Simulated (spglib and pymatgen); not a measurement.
Space group Cmcm (No. 63); a = 3.1161 Å, b = 10.2278 Å, c = 7.5514 Å, α = β = γ = 90.00°

| atom | site | symmetry | x | y | z |
|---|---|---|---|---|---|
| V | 4c | m2m | 0.0000 | 0.0435 | 0.7500 |
| V | 8f | m.. | 0.0000 | 0.6244 | 0.0483 |
| As | 4c | m2m | 0.0000 | 0.2577 | 0.2500 |
| N | 4a | 2/m.. | 0.0000 | 0.0000 | 0.0000 |

**Question.** What layers does a cut along (011) meet, and what is the surface unit cell?

**Answer.** Surface mesh 3.116 Å × 12.713 Å, angle 90.0°, area 39.62 Å². The stacking repeats (up to a lateral shift) every 3.038 Å. Layers (atoms within 0.1 Å grouped), per mesh:

| layer | height (Å) | atoms | gap to next (Å) |
|---|---|---|---|
| 1 | 0.00 | V | 0.21 |
| 2 | 0.21 | V | 0.53 |
| 3 | 0.73 | V | 0.21 |
| 4 | 0.94 | V | 0.59 |
| 5 | 1.53 | V | 0.46 |
| 6 | 1.99 | As2 N2 | 0.46 |
| 7 | 2.45 | V | 0.59 |

The structure is the DFT-relaxed one (GGA, GGA+U or r2SCAN) of Materials Project entry mp-1079224. Analysis: spglib and pymatgen, 0.01 Å.
